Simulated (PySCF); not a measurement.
Gas-phase reaction: 2 GeHCl3 + Ge2H6 + Cl2 = 4 GeH2Cl2

Computed with PySCF and rigid-rotor harmonic-oscillator thermochemistry at 1 bar. † marks an energy on the PBE0/def2-TZVP geometry and frequencies; other levels use their own. MP2 and CCSD(T) freeze the core. 6-31G* has spherical d functions here. All species are closed-shell singlets. B3LYP is the form with VWN-RPA correlation. Ge: all electrons, no relativistic terms. MP2 isn't extrapolated to the basis-set limit; its ΔH°(298 K) is -307.3 kJ in def2-SVP and -298.2 kJ in def2-TZVPP. CCSD(T) isn't extrapolated to the basis-set limit; its ΔH°(298 K) is -291.1 kJ in def2-SVP and -283.9 kJ in def2-TZVPP. The harmonic model lacks anharmonicity and excited electronic states, which grow with temperature; levels with a mode under 35 cm⁻¹ are left out. Internal rotation in Ge2H6 is treated as a harmonic vibration of one conformer, which makes the entropy rough.

```tsv
level	ΔE electronic, kJ	ΔH°(298 K), kJ	ΔS°(298 K), J/K	ΔG°(2000 K), kJ
B3LYP/def2-TZVP†	-282	-279	22	-305
BLYP/def2-TZVP†	-268	-264	22	-291
CCSD(T)/def2-SVP†	-294	-291	22	-318
CCSD(T)/def2-TZVPP†	-287	-284	22	-310
HF/6-31G*	-347	-342	24	-371
M06-2X/def2-TZVP†	-312	-309	22	-335
MP2/def2-SVP†	-311	-307	22	-334
MP2/def2-TZVPP†	-302	-298	22	-325
PBE/def2-TZVP†	-263	-260	22	-286
PBE0/def2-QZVP†	-280	-277	22	-303
ωB97X-V/def2-TZVP†	-291	-288	22	-314
```
ΔH° is lowest at HF/6-31G* and highest at PBE/def2-TZVP†. No reference value is set beside these.
